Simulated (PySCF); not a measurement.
Zn(Br)(GeH3) (BrGeH₃Zn), SMILES [GeH3][Zn][Br].

Geometry optimised at ωB97X-D3(BJ)/def2-SVP. The structure was generated by enumeration; whether it is a known compound was not checked.

Two levels are set side by side: TDA-PBE/def2-SVPD (PySCF) and TDA-CAM-B3LYP/def2-SVPD (PySCF). Vertical, same geometry. The lowest singlet is HOMO−1→LUMO+1 50 %, HOMO→LUMO+2 50 % with PBE and HOMO→LUMO+2 85 % with the other functional; states are paired by order. Differences are taken from unrounded values.

```json
[
 {"quantity": "lowest singlet excitation (eV)", "TDA-CAM-B3LYP": "6.07"},
 {"quantity": "lowest triplet excitation (TDA) (eV)", "TDA-CAM-B3LYP": "5.27"},
 {"quantity": "first bright state (f over 0.05) (eV)", "TDA-CAM-B3LYP": "6.32"},
 {"quantity": "its oscillator strength", "TDA-CAM-B3LYP": "0.06"}
]
```

Question: What does TDA-PBE give, and how far is it from TDA-CAM-B3LYP? (The exact figures need the calculation; the answer reports its results.)

Answer: 
| quantity | TDA-PBE | TDA-PBE minus TDA-CAM-B3LYP |
|---|---|---|
| lowest singlet excitation (eV) | 5.32 | -0.75 |
| lowest triplet excitation (TDA) (eV) | 5.04 | -0.24 |
| first bright state (f over 0.05) (eV) | 6.36 | 0.04 |
| its oscillator strength | 0.82 | 0.75 |

Functionals without exact exchange tend to place singlet excitations lower, as here. Differences between two approximate levels are no errors against the true value.

Rough cost on one machine, each run with all the roots and properties that it gave: TDA-CAM-B3LYP against TDA-PBE about 3 times.
